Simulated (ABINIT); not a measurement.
Planning a run of ABINIT 10.8.3 on LiCl (Fm-3m). The input:

```
acell 3*1.0 Angstrom
rprim 
  0.000000000000 2.571500000000 2.571500000000
  2.571500000000 0.000000000000 2.571500000000
  2.571500000000 2.571500000000 -0.000000000000
ntypat 2
znucl 3 17
natom 2
typat 1 2
xred 
  0.000000000000 0.000000000000 0.000000000000
  0.500000000000 0.500000000000 0.500000000000
pp_dirpath "pseudos"
pseudos "Li.upf, Cl.upf"
ecut 33
ngkpt 4 4 4
nshiftk 1
shiftk 0 0 0
kptopt 1
chksymbreak 0
istwfk *1
occopt 1
irdwfk 1
optdriver 4
nband 256
gwcalctyp 10
ecutsigx 33
symsigma 1
nkptgw 8
kptgw 
  0.0000000000 0.0000000000 0.0000000000
  0.2500000000 0.0000000000 0.0000000000
  0.5000000000 0.0000000000 0.0000000000
  0.2500000000 0.2500000000 0.0000000000
  0.5000000000 0.2500000000 0.0000000000
  -0.2500000000 0.2500000000 0.0000000000
  0.5000000000 0.5000000000 0.0000000000
  -0.2500000000 0.5000000000 0.2500000000
bdgw 
  1 11
  1 11
  1 11
  1 11
  1 11
  1 11
  1 11
  1 11
ecuteps 9.6
irdscr 1
ppmodel 1
irdqps 1
indata_prefix "in"
outdata_prefix "out"
tmpdata_prefix "tmp"
```

```sh
OMP_NUM_THREADS=1 mpirun -n 4 abinit run.abi > log
```

Q: How long will it take on 4 MPI ranks of Arm Neoverse V1, shared host, and how much memory?

It took 9.4 min; on shared hardware allow 4.7 min to 19 min. Peak host memory was 1.4 GiB.

[Paths, hosts, dates, memory and timing lines, banners, echoed tables and standing remarks are left out of the program output.]

[Logs are printed without paths, hosts, clocks, repeated set-up lines and the standing remarks that a program may print on its own settings, such as how far it seeks lower states.]

[Runs of the session that timed out or met a known fault of the program may be left out.]

[Hosts, paths, dates, database ids (printed as entryN), source tags and the programs' standing remarks are cut or masked in the printed files.]

[G0W0 gaps are taken among the corrected bands and points alone; a level outside them can change the order at an edge.]

[Where the unnamed code stands beside ABINIT at settings called matched, ABINIT's density can come from a denser mesh and the files from another edition; pairs whose starting gaps differed by over 0.03 eV were left out, so agreement reads better than it is.]
